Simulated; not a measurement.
A self-consistent single point of a (001) slab of In (cut from a parent of space group no. 139; 4 atoms in the cell) with the unnamed code.

Computed with PBE, PAW files (plane waves; the unnamed code).

The change in words: vacuum of 5 angstrom (first run: 14 Å). Reference geometry:
```
CELL_PARAMETERS angstrom
      3.25975     0.00000     0.00000
      0.00000     3.25975     0.00000
      0.00000     0.00000    21.44731
ATOMIC_POSITIONS crystal
  In 0.00000 0.00000 0.44213
  In 0.50000 0.50000 0.32638
  In 0.00000 0.00000 0.67362
  In 0.50000 0.50000 0.55787
```

Reference input (self-consistent single point, DFT, PBE, plane waves, PAW files): basis.ecutwfc = 420 eV; kpoints.mp_grid.grid = 9 9 1; hamiltonian.xc = pbe; hamiltonian.pseudopotentials = {kind: paw} (the program's default PAW files); scf.occupations.method = fermi_dirac; scf.occupations.width = 0.1 eV. This run's input differs from it in these lines:

Input for the unnamed code:
```diff
@@ -5,8 +5,8 @@
     - [0.000000, 3.259750, 0.000000]
-    - [0.000000, 0.000000, 21.447305]
+    - [0.000000, 0.000000, 12.447319]
   atoms:
-    - { symbol: In, position: [0.000000, 0.000000, 0.442126] }
-    - { symbol: In, position: [0.500000, 0.500000, 0.326381] }
-    - { symbol: In, position: [0.000000, 0.000000, 0.673619] }
-    - { symbol: In, position: [0.500000, 0.500000, 0.557874] }
+    - { symbol: In, position: [0.000000, 0.000000, 0.400280] }
+    - { symbol: In, position: [0.500000, 0.500000, 0.200846] }
+    - { symbol: In, position: [0.000000, 0.000000, 0.799154] }
+    - { symbol: In, position: [0.500000, 0.500000, 0.599720] }
 basis:
```

Output, abridged:

```
SCF iter   1: F=—  HF=-22391.543375 eV  |F-HF|=—  |Δ(HF+E_count)|=         —  Δρ=1.25e-2  dr2=8.20e-1  ethr=3.10e-3  ⟨swp⟩=6.4  Hψ=1993  notcnv=0
all-band conjugate gradients solve this SCF's bands
preconditioner: auto → LDOS
SCF iter   2: F=—  HF=-22391.441242 eV  |F-HF|=—  |Δ(HF+E_count)|=   1.02e-1  Δρ=1.02e-2  dr2=1.33e-1  ethr=1.58e-3  ⟨swp⟩=3.0  Hψ=1145  notcnv=0  defer=3
   [... lines left out ...]
SCF iter   6: F=—  HF=-22391.397799 eV  |F-HF|=—  |Δ(HF+E_count)|=   3.83e-5  Δρ=4.83e-5  dr2=8.81e-6  ethr=5.74e-7  ⟨swp⟩=3.0  Hψ=894  notcnv=0  defer=3
SCF iter   7: F=—  HF=-22391.397837 eV  |F-HF|=—  |Δ(HF+E_count)|=   3.74e-5  Δρ=1.62e-5  dr2=5.10e-7  ethr=1.69e-8  ⟨swp⟩=2.0  Hψ=560  notcnv=0  defer=3
SCF iter   8: F=—  HF=-22391.397837 eV  |F-HF|=—  |Δ(HF+E_count)|=   1.51e-7  Δρ=7.24e-6  dr2=1.30e-7  ethr=1.92e-10  ⟨swp⟩=7.8  Hψ=2259  notcnv=0
SCF iter   9: F=-22391.397837 eV  HF=-22391.397837 eV  |F-HF|=1.08e-9  |Δ(HF+E_count)|=   1.31e-8  Δρ=9.44e-7  dr2=7.51e-10  ethr=1.92e-10  ⟨swp⟩=4.0  Hψ=1589  notcnv=0
SCF 1 converged in 9 iterations: F = -22391.397837 eV  dr2 = 7.51e-10
Free energy (F): -22391.397837 eV
Internal energy: -22391.344626 eV  (E = F + TS)
E sigma→0 (E₀):  -22391.371231 eV
Entropy (-TS):   -0.053211 eV (-13.303 meV/atom)
Fermi energy:    7.373795 eV
--- Forces (eV/Å), atoms counted from 1 ---
  atom   1  In     0.00000000     0.00000000    -0.05906120
  atom   2  In     0.00000000     0.00000000    -0.17352137
  atom   3  In     0.00000000     0.00000000     0.17352137
  atom   4  In     0.00000000     0.00000000     0.05906120
--- Stress (GPa, compression-positive) ---
       -1.015592       0.000000       0.000000
        0.000000      -1.015592       0.000000
        0.000000       0.000000       0.650344
  P = ⅓ Tr σ = -0.4603 GPa (-4.603 kbar)
  The stress holds the Pulay correction. Without it, at fixed plane waves, as pw.x and ABINIT print it: P = -0.4835 GPa
```

The run converged in 9 iterations. Against the reference run the free energy goes down by 22.8 meV/atom and the largest force goes from 0.056 to 0.174 eV/Å.

The starting cell has typed, rounded lattice constants, without a prior relaxation at this level. The slab is cut from that crystal, and its faces are unrelaxed. Its lattice was rescaled by up to half a per cent.
